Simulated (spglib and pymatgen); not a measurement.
## RbAgSe4: one structure

This cell was written in a non-standard basis with a shifted origin.

```
CELL_PARAMETERS angstrom
      5.82105     0.00000     0.00000
      5.82105     9.03619   -13.53565
      0.00000     0.00000    13.53565
ATOMIC_POSITIONS crystal
  Ag 0.50235 0.34252 0.31699
  Ag 0.23507 0.10980 0.21321
  Ag 0.66421 0.60980 0.08427
  Ag 0.93149 0.84252 0.44593
  Rb 0.56098 0.41846 0.11822
  Rb 0.60558 0.53386 0.73362
  Rb 0.44558 0.03386 0.41198
  Rb 0.72098 0.91846 0.79658
  Se 0.77894 0.34249 0.77697
  Se 0.65496 0.84249 0.98589
  Se 0.33489 0.84084 0.55837
  Se 0.83347 0.55534 0.51698
  Se 0.77412 0.66372 0.31568
  Se 0.38762 0.60983 0.54431
  Se 0.99183 0.89698 0.01322
  Se 0.14924 0.78860 0.21452
  Se 0.33309 0.39698 0.85862
  Se 0.10231 0.34084 0.20119
  Se 0.39244 0.28860 0.44056
  Se 0.83167 0.11148 0.32901
  Se 0.51160 0.10983 0.75323
  Se 0.06425 0.61148 0.97183
  Se 0.17473 0.05534 0.67158
  Se 0.01732 0.16372 0.08964
```

Task: Determine the space group and list the independent atoms.

Result: Orthorhombic, point group 222, Pearson symbol oP24; the primitive cell holds 24 atoms. Sites, in one of the equivalent choices of origin:

Space group P2₁2₁2₁ (No. 19); a = 5.8210 Å, b = 9.0362 Å, c = 13.5357 Å, α = 90.00°, β = 90.00°, γ = 90.00°

```tsv
atom	site	symmetry	x	y	z
Rb	4a	1	0.1700	0.4423	0.1608
Ag	4a	1	0.0354	0.3664	0.4355
Se	4a	1	0.3716	0.1876	0.3870
Se	4a	1	0.1337	0.1353	0.6786
Se	4a	1	0.8120	0.1337	0.1045
Se	4a	1	0.4206	0.0792	0.0773
```

Structure: Materials Project mp-18585, relaxed with DFT. By spglib and pymatgen, symprec 0.01 Å.
